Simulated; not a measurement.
**Step by step: formation energy of SnS (rock salt, Fm-3m) from the elements**

Consider the formation energy of SnS (rock salt, Fm-3m) from the elements. Reaction: S (Fddd) + Sn (white tin) → SnS (rock salt). Negative: the products are lower in energy. The value is per atom of the solid.

SnS (rock salt, Fm-3m), 6 atoms in the cell; this is a structure built by hand that this text hasn't matched to a measured one. Conventional cell: a = 5.7725 Å, b = 5.7725 Å, c = 5.7725 Å, α = 90.00°, β = 90.00°, γ = 90.00°.

The program with PAW potentials; structures come from PBE+D3(BJ) relaxations, nuclei static, no net charge. The program runs with its default PAW set. Other levels take these structures. The lattices are those relaxed with PBE+D3(BJ), so at other levels the solids can be strained, which adds to the spread. Larger cells are relaxed from a start prepared with the learned potential CHGNet, on a coarser mesh till forces fall under 0.03 eV/Å, which some starts already meet. A dispersion term (D3(BJ), or D4 for r2SCAN) was computed beside these levels and is taken off wherever the name lacks it. The runs are scalar-relativistic, without spin-orbit coupling.

Total energies of the cells in eV, at zero smearing width. They compare only within one column; the weights balance every element.

```
cell             atoms  weight           PBE        PBEsol
---------------  -----  ------  ------------  ------------
SnS (rock salt)      6   +32/3  -20781.25019  -20506.66958
S (Fddd)            32      −1  -28864.72933  -28316.48230
Sn (white tin)       2     −16  -12048.32783  -11899.56239
```

PBE: 32/3 × (-20781.25019) − (-28864.72933) − 16 × (-12048.32783) = -28.694 eV; dividing by 64 atoms gives -0.45 eV/atom.

PBEsol: 32/3 × (-20506.66958) − (-28316.48230) − 16 × (-11899.56239) = -28.328 eV; dividing by 64 atoms gives -0.44 eV/atom.

What follows from the PBE value: A formula unit of SnS has 2 atoms, so it forms with -0.4483 × 2 = -0.897 eV, or -86.5 kJ/mol at 96.485 kJ/mol per eV.
